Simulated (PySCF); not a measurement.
Gas-phase reaction: 3 GaCl + GaI3 ⇌ 3 GaI + GaCl3

Computed with PySCF and rigid-rotor harmonic-oscillator thermochemistry at 1 bar. † marks an energy on the PBE0/def2-TZVP geometry and frequencies; other levels use their own. CCSD(T) freezes the core. All species are closed-shell singlets. I: scalar-relativistic def2 core potential, no spin-orbit coupling. Ga: all electrons, no relativistic terms. CCSD(T) isn't extrapolated to the basis-set limit; its ΔH°(298 K) is 3.3 kJ in def2-SVP and 23.7 kJ in def2-TZVPP. The harmonic model lacks anharmonicity and excited electronic states, which grow with temperature; levels with a mode under 35 cm⁻¹ are left out. Soft modes under 120 cm⁻¹ make the harmonic entropy rough for GaI3.

```csv
level,"ΔE electronic, kJ","ΔH°(298 K), kJ","ΔS°(298 K), J/K","ΔG°(1000 K), kJ"
BLYP/def2-TZVP†,19,20,-1,21
CCSD(T)/def2-SVP†,3,3,-1,5
CCSD(T)/def2-TZVPP†,23,24,-1,25
M06-2X/def2-TZVP†,13,13,-1,15
PBE/def2-SVP,12,12,-1,14
PBE0/def2-TZVP,16,17,-1,18
ωB97X-V/def2-TZVP†,25,26,-1,27
```
ΔH° is lowest at CCSD(T)/def2-SVP† and highest at ωB97X-V/def2-TZVP†. No reference value is set beside these.
